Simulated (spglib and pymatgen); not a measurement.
```cif
data_Al16Dy8
_chemical_formula_sum 'Dy8 Al16'
_space_group_name_H-M_alt 'Fd-3m :1'
_space_group_IT_number 227
_space_group_name_Hall 'F 4d 2 3 -1d'
_cell_length_a 7.82570
_cell_length_b 7.82570
_cell_length_c 7.82570
_cell_angle_alpha 90.000
_cell_angle_beta 90.000
_cell_angle_gamma 90.000
loop_
_atom_site_label
_atom_site_type_symbol
_atom_site_symmetry_multiplicity
_atom_site_Wyckoff_symbol
_atom_site_fract_x
_atom_site_fract_y
_atom_site_fract_z
_atom_site_occupancy
Dy1 Dy 8 b 0.50000 0.50000 0.50000 1
Al1 Al 16 c 0.12500 0.12500 0.12500 1
```

List the strongest reflections for Mo Kα radiation (λ = 0.71073 Å).

Simulated powder pattern, Mo Kα, λ = 0.71073 Å (kinematic, ideal powder, no thermal factors, no anomalous dispersion; the 30 strongest lines at most, above 1 %, up to 2θ = 45°):

| 2θ (°) | d (Å) | I/Imax (%) | hkl |
|---|---|---|---|
| 9.02 | 4.518 | 58 | (111) |
| 14.76 | 2.767 | 98 | (220) |
| 17.32 | 2.360 | 100 | (311) |
| 18.10 | 2.259 | 4.3 | (222) |
| 20.93 | 1.956 | 9.0 | (400) |
| 22.83 | 1.795 | 18 | (331) |
| 25.71 | 1.597 | 44 | (422) |
| 27.30 | 1.506 | 37 | (511)+(333) |
| 29.77 | 1.383 | 25 | (440) |
| 31.17 | 1.323 | 15 | (531) |
| 33.38 | 1.237 | 20 | (620) |
| 34.65 | 1.193 | 13 | (533) |
| 35.06 | 1.180 | 1.7 | (622) |
| 36.67 | 1.130 | 2.3 | (444) |
| 37.85 | 1.096 | 7.9 | (711)+(551) |
| 39.73 | 1.046 | 22 | (642) |
| 40.83 | 1.019 | 23 | (731)+(553) |
| 42.60 | 0.978 | 3.7 | (800) |
| 43.64 | 0.956 | 2.5 | (733) |

The structure is the DFT-relaxed one (GGA, GGA+U or r2SCAN) of Materials Project entry mp-803. (spglib and pymatgen; tolerance 0.01 Å.)
